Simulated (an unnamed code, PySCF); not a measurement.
Reaction (SMILES): CCC[C@H](C)O -> CC[CH][C@H](C)O + H atom (the C-H bond at the site shown breaks; other sites are not compared here)
Each molecule is optimised on its own at B3LYP-D3(BJ)/def2-TZVP (unnamed code), one conformer each, not searched for the lowest. Frequencies are from the unnamed code or PySCF.
Geometry of the first species:
```
C
H 1 1.0948
H 1 1.0953 2 106.79
C 1 1.5209 2 108.32 3 116.25
H 4 1.0998 1 108.50 2 67.18
O 4 1.4329 5 109.04 1 -116.09
H 6 0.9628 4 108.58 5 -63.34
C 4 1.5223 5 109.00 6 -121.19
H 8 1.0917 4 110.28 5 -179.47
H 8 1.0920 9 108.63 4 -121.76
H 8 1.0932 9 108.24 10 -116.63
C 1 1.5262 2 109.63 3 -118.86
H 12 1.0914 1 108.95 2 -178.65
H 12 1.0953 13 106.40 1 -117.47
C 12 1.5258 13 110.01 14 -118.61
H 15 1.0916 12 111.44 13 58.50
H 15 1.0928 16 107.68 12 121.97
H 15 1.0932 16 107.72 17 115.70
```

Quantity: bond dissociation energy (0 K, with B3LYP-D3(BJ) harmonic zero-point energies), in kJ/mol. Correlated levels leave the core frozen unless marked. Open shells are spin-unrestricted. No spin-orbit coupling. Non-relativistic. CBS(X,Y): correlation extrapolated as X^-3; Hartree-Fock from the larger set. [CCSD(T)-MP2]/basis is that difference in the basis named.

Level to compare with: RI-MP2/CBS(cc-pVTZ,cc-pVQZ)+[CCSD(T)-MP2]/cc-pVTZ (unnamed code), 418.4 kJ/mol. It is a level with limits of its own, and the differences hold the functionals' basis error too.

Rank these functionals by how close they come to RI-MP2/CBS(cc-pVTZ,cc-pVQZ)+[CCSD(T)-MP2]/cc-pVTZ, closest first: r2SCANh/def2-TZVPD (unnamed code); B3LYP/def2-TZVPD (unnamed code); wB97M-V/def2-TZVPD (unnamed code).

wB97M-V/def2-TZVPD (range-separated hybrid meta-GGA with VV10, 411.8 kJ/mol, difference -6.6), B3LYP/def2-TZVPD (global hybrid, 399.5 kJ/mol, difference -18.9), r2SCANh/def2-TZVPD (hybrid meta-GGA, 388.5 kJ/mol, difference -29.9)
